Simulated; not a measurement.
A run for the program: R-B3LYP/def2-TZVPP on C2H6O2 (SMILES OCCO).

Input for the program:
```yaml
crystal:
  periodic: [false, false, false]
  atoms:
    - {symbol: O, position_ang: [1.78667184, -0.29021402, 0.41240278]}
    - {symbol: C, position_ang: [0.47557540, -0.61149844, -0.03061333]}
    - {symbol: C, position_ang: [-0.52541441, 0.49278970, 0.28664961]}
    - {symbol: O, position_ang: [-1.84857554, 0.14273160, -0.09435189]}
    - {symbol: H, position_ang: [2.10152984, 0.47867579, -0.07522911]}
    - {symbol: H, position_ang: [0.46236141, -0.82726686, -1.10878067]}
    - {symbol: H, position_ang: [0.19007986, -1.52455628, 0.49174223]}
    - {symbol: H, position_ang: [-0.20911749, 1.43067312, -0.19242059]}
    - {symbol: H, position_ang: [-0.55102358, 0.66464503, 1.36268271]}
    - {symbol: H, position_ang: [-1.88208733, 0.04402035, -1.05208172]}
basis:
  gaussian:
    orbitals: def2-TZVPP
hamiltonian:
  xc: {name: B3LYP}
scf: {lower_state_search: off}
```

The head of its log:

```
WARN dft: RAYON_NUM_THREADS=2 ignored (pool sized by the plan → 2); use --threads N
Functional definition: B3LYP
these checks for a lower state are left out or cut short: stability, starts, cluster_reference, orbital_swaps, neighbouring_geometries, increment
integrals: 0.09 GiB planned
1016 factors; their error is unknown
mean field: 0.97 GiB planned
mean field evaluation 1: about -6259.9291 eV, gradient 6.7e1 eV
mean field evaluation 2: about -6251.1211 eV, gradient 9.7e1 eV
```

Question: Predict the final total energy.

Answer: -230.3576 hartree.
